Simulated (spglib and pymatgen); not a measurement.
## Ca2PbAu2 in P4/mbm

Space group P4/mbm (No. 127); a = 8.024 Å, b = 8.024 Å, c = 3.893 Å, α = 90.00°, β = 90.00°, γ = 90.00°

```tsv
atom	site	symmetry	x	y	z
Ca	4h	m.2m	0.1737	0.3263	0.5000
Pb	2a	4/m..	0.0000	0.0000	0.0000
Au	4g	m.2m	0.3765	0.1235	0.0000
```

Generate every atomic position in the conventional cell.

10 atoms, in fractional coordinates:

| atom | x | y | z |
|---|---|---|---|
| Ca | 0.1737 | 0.3263 | 0.5000 |
| Ca | 0.3263 | 0.8263 | 0.5000 |
| Ca | 0.6737 | 0.1737 | 0.5000 |
| Ca | 0.8263 | 0.6737 | 0.5000 |
| Pb | 0.0000 | 0.0000 | 0.0000 |
| Pb | 0.5000 | 0.5000 | 0.0000 |
| Au | 0.1235 | 0.6235 | 0.0000 |
| Au | 0.3765 | 0.1235 | 0.0000 |
| Au | 0.6235 | 0.8765 | 0.0000 |
| Au | 0.8765 | 0.3765 | 0.0000 |

Structure: Materials Project mp-20723, relaxed with DFT. Analysis: spglib and pymatgen, 0.01 Å.
